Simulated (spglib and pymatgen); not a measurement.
Space group P2₁/c (No. 14); a = 6.8015 Å, b = 8.9175 Å, c = 7.0241 Å, α = γ = 90.00°, β = 103.28°

| atom | site | symmetry | x | y | z |
|---|---|---|---|---|---|
| Pt | 4e | 1 | 0.7715 | 0.1300 | 0.0003 |
| I | 4e | 1 | 0.5533 | 0.1760 | 0.2581 |
| I | 4e | 1 | 0.0172 | 0.4243 | 0.2742 |

### Question
Expand the sites to the full conventional cell.

### Answer
12 atoms, in fractional coordinates:

```json
[
 {"atom": "Pt", "x": "0.2285", "y": "0.6300", "z": "0.4997"},
 {"atom": "Pt", "x": "0.2285", "y": "0.8700", "z": "0.9997"},
 {"atom": "Pt", "x": "0.7715", "y": "0.1300", "z": "0.0003"},
 {"atom": "Pt", "x": "0.7715", "y": "0.3700", "z": "0.5003"},
 {"atom": "I", "x": "0.4467", "y": "0.6760", "z": "0.2419"},
 {"atom": "I", "x": "0.4467", "y": "0.8240", "z": "0.7419"},
 {"atom": "I", "x": "0.5533", "y": "0.1760", "z": "0.2581"},
 {"atom": "I", "x": "0.5533", "y": "0.3240", "z": "0.7581"},
 {"atom": "I", "x": "0.0172", "y": "0.0757", "z": "0.7742"},
 {"atom": "I", "x": "0.0172", "y": "0.4243", "z": "0.2742"},
 {"atom": "I", "x": "0.9828", "y": "0.5757", "z": "0.7258"},
 {"atom": "I", "x": "0.9828", "y": "0.9243", "z": "0.2258"}
]
```

Coordinates from mp-28319 of the Materials Project (computed, not measured). Analysis: spglib and pymatgen, 0.01 Å.
